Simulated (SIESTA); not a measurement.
Worked example: self-consistent single point of CuZn (P1, 2 atoms in the cell) in SIESTA.

Computed with SIESTA with GGA PBE, numerical atomic orbitals DZP, PseudoDojo PBE standard norm-conserving potentials (rewritten from UPF to PSML).

The change in words: atoms moved at random. Reference geometry:
```xyz
2
Lattice="2.9500 0.0000 0.0000 0.0000 2.9500 0.0000 0.0000 0.0000 2.9500" Properties=species:S:1:pos:R:3 pbc="T T T"
Zn     1.4750     1.4750     1.4750
Cu     0.0000     0.0000     0.0000
```

Reference input (self-consistent single point, DFT, GGA PBE, numerical atomic orbitals DZP, PseudoDojo PBE standard norm-conserving potentials (rewritten from UPF to PSML)): XC.functional = GGA; XC.authors = PBE; potentials = PseudoDojo PBE standard; PAO.BasisSize = DZP; PAO.EnergyShift = 0.005 Ry; MeshCutoff = 300 Ry; kgrid.MonkhorstPack = 15 15 15; OccupationFunction = MP; OccupationMPOrder = 0; ElectronicTemperature = 272 meV; MaxSCFIterations = 150; SCF.Mixer.Method = Pulay. This run's input differs from it in these lines:

```diff
@@ -18,4 +18,4 @@
 %block AtomicCoordinatesAndAtomicSpecies
-     2.787346034    2.787346034    2.787346034  1
-     0.000000000    0.000000000    0.000000000  2
+     2.791755615    2.848277418    2.819762868  1
+    -0.004409581   -0.060931384   -0.032416834  2
 %endblock AtomicCoordinatesAndAtomicSpecies
```

The program printed (abridged):

```
        iscf     Eharris(eV)        E_KS(eV)     FreeEng(eV)     dDmax    Ef(eV) dHmax(eV)
   scf:    1   -10808.343189   -10833.033506   -10833.061308  6.294327  1.917747 20.849092
   scf:    2   -10850.624505   -10844.994302   -10845.011347  2.004485 -0.027032  9.615025
   scf:    3   -10846.760561   -10846.070661   -10846.088077  0.449967 -0.260763  2.630952
   scf:    4   -10846.222237   -10846.170004   -10846.187189  0.157412 -0.438471  0.295227
   scf:    5   -10846.160388   -10846.167212   -10846.184459  0.068598 -0.579367  0.529613
   [... 2 lines left out ...]
   scf:    8   -10846.171412   -10846.171423   -10846.188728  0.002972 -0.565954  0.003747
   scf:    9   -10846.171428   -10846.171426   -10846.188728  0.000719 -0.566291  0.005748
   scf:   10   -10846.171424   -10846.171425   -10846.188728  0.000389 -0.566140  0.000757
   scf:   11   -10846.171424   -10846.171425   -10846.188729  0.000061 -0.566138  0.000002
SCF Convergence by DM+H criterion
max |DM_out - DM_in|         :     0.0000609058
max |H_out - H_in|      (eV) :     0.0000016730
SCF cycle converged after 11 iterations

Using DM_out to compute the final energy and forces

siesta: E_KS(eV) =           -10846.1714

siesta: E_KS - E_eggbox =    -10846.1714

siesta: Atomic forces (eV/Ang):
     1   -0.024883   -0.346532   -0.199918
     2    0.024781    0.343333    0.195025
   Tot   -0.000103   -0.003200   -0.004894
   Max    0.346532
   Res    0.229927    sqrt( Sum f_i^2 / 3N )
   Max    0.346532    constrained

Stress tensor Voigt[x,y,z,yz,xz,xy] (kbar):        4.73        4.37        4.41       -3.32       -0.82       -0.11
(Free)E + p*V (eV/cell)   -10846.2608
Target enthalpy (eV/cell)   -10846.1887

siesta: Program's energy decomposition (eV):
siesta: FreeEng =    -10846.188729

   [... lines left out ...]
siesta:     0.002950   -0.000067   -0.000514
siesta:    -0.000067    0.002725   -0.002071
siesta:    -0.000514   -0.002071    0.002751

siesta: Cell volume =         25.672375 Ang**3

siesta: Pressure (static):
siesta:                Solid            Molecule  Units
siesta:          -0.00003059          0.00009185  Ry/Bohr**3
siesta:          -0.00280855          0.00843321  eV/Ang**3
siesta:          -4.49979247         13.51149004  kBar
```

The run converged in 11 iterations. Against the reference run the free energy rises by 7.3 meV/atom, the pressure moves little (-0.44 to -0.45 GPa) and the largest force goes from 0.000 to 0.401 eV/Å.

The starting cell has typed, rounded lattice constants, without a prior relaxation at this level. For this run, on top of that: atoms moved at random. Spin polarisation is off. Values carry the incompleteness of an atom-centred basis.

Cost on one core of a shared machine: roughly 50 s.
